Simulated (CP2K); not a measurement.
Band structure of KSrCO3F (P1, 7 atoms in the cell).

```yaml
crystal:
  lattice:
    - [5.31426, 0.00000, 0.00000]
    - [-2.65713, 4.60228, 0.00000]
    - [0.00000, 0.00000, 4.76639]
  atoms:
    - { symbol: K, position: [0.66020, 0.33864, 0.00124] }
    - { symbol: Sr, position: [0.32687, 0.65793, 0.50643] }
    - { symbol: C, position: [0.00301, 0.99163, 0.49382] }
    - { symbol: O, position: [0.86912, 0.72159, 0.49650] }
    - { symbol: O, position: [0.85804, 0.13483, 0.50003] }
    - { symbol: O, position: [0.28955, 0.14982, 0.49477] }
    - { symbol: F, position: [0.32655, 0.67224, 0.00723] }
```

Method: LDA (Pade form), GPW, DZVP-MOLOPT-SR-GTH basis, GTH-PADE potentials (GTH_POTENTIALS) run with CP2K 2026.2.

Settings: CUTOFF = 550 Ry; REL_CUTOFF = 50 Ry; SMEAR/METHOD = FERMI_DIRAC; ELECTRONIC_TEMPERATURE = 232.09 K; KPOINTS/SCHEME = MONKHORST-PACK 4 4 4; GAMMA_CENTERED = T; XC_FUNCTIONAL = PADE; K/BASIS_SET = DZVP-MOLOPT-SR-GTH-q9; K/POTENTIAL = GTH-PADE-q9; Sr/BASIS_SET = DZVP-MOLOPT-SR-GTH-q10; Sr/POTENTIAL = GTH-PADE-q10; C/BASIS_SET = DZVP-MOLOPT-SR-GTH-q4; C/POTENTIAL = GTH-PADE-q4; O/BASIS_SET = DZVP-MOLOPT-SR-GTH-q6.

The starting cell comes from a database of computed structures (which also holds hypothetical and non-ambient phases and stackings), without a prior relaxation at this level. Its atoms were displaced at random from the sites of space group no. 187. Values carry the incompleteness of an atom-centred basis.

Predict the gap along the standard path and the places of the band edges.

The gap along the path is 3.68 eV, direct at Γ to within 0.01 eV.

Levels in eV from the top of the valence band on the SCF mesh, bands 21 to 25:
| point | 21 | 22 | 23 | 24 | 25 |
|---|---|---|---|---|---|
| Γ | -1.55 | -1.42 | -1.21 | 0.00 | 3.68 |
| M | -1.70 | -1.62 | -1.29 | -0.60 | 5.30 |
| K | -1.88 | -1.71 | -1.28 | -0.66 | 5.32 |
| A | -1.56 | -1.43 | -1.19 | 0.00 | 4.87 |
| L | -1.74 | -1.65 | -1.30 | -0.61 | 5.70 |
| H | -1.86 | -1.73 | -1.29 | -0.66 | 5.86 |

Higher empty bands are left out: an atom-centred basis made for the valence describes them poorly.
